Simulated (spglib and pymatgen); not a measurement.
YNiO3: one structure

Input:

```xyz
20
Lattice="5.5063 0.0000 0.0000 0.0000 7.3876 0.0000 0.0000 0.0000 5.1637" Properties=species:S:1:pos:R:3 pbc="T T T"
Y      2.3513     5.5407     2.4838
Y      3.1549     1.8469     2.6799
Y      0.4018     1.8469     5.0657
Y      5.1045     5.5407     0.0980
Ni     2.7531     0.0000     0.0000
Ni     0.0000     0.0000     2.5819
Ni     0.0000     3.6938     2.5819
Ni     2.7531     3.6938     0.0000
O      1.6689     3.3269     3.5922
O      3.8374     4.0607     1.5715
O      1.0842     4.0607     1.0104
O      4.4220     3.3269     4.1533
O      4.4220     0.3669     4.1533
O      1.0842     7.0207     1.0104
O      3.8374     7.0207     1.5715
O      1.6689     0.3669     3.5922
O      2.5996     1.8469     0.5089
O      2.9066     5.5407     4.6548
O      0.1535     5.5407     3.0908
O      5.3528     1.8469     2.0729
```

**Question.** What is the symmetry of this crystal? Give space group, standard cell and sites.

**Answer.** Orthorhombic, point group mmm, Pearson symbol oP20; the primitive cell holds 20 atoms. Sites, in one of the equivalent choices of origin:

Space group Pnma (No. 62); a = 5.5063 Å, b = 7.3876 Å, c = 5.1637 Å, α = β = γ = 90.00°

| atom | site | symmetry | x | y | z |
|---|---|---|---|---|---|
| Y | 4c | .m. | 0.0730 | 0.2500 | 0.9810 |
| Ni | 4b | -1 | 0.0000 | 0.0000 | 0.5000 |
| O | 8d | 1 | 0.1969 | 0.5497 | 0.1957 |
| O | 4c | .m. | 0.4721 | 0.2500 | 0.0986 |

Structure: Materials Project mp-19242, relaxed with DFT. Analysis: spglib and pymatgen, 0.01 Å.
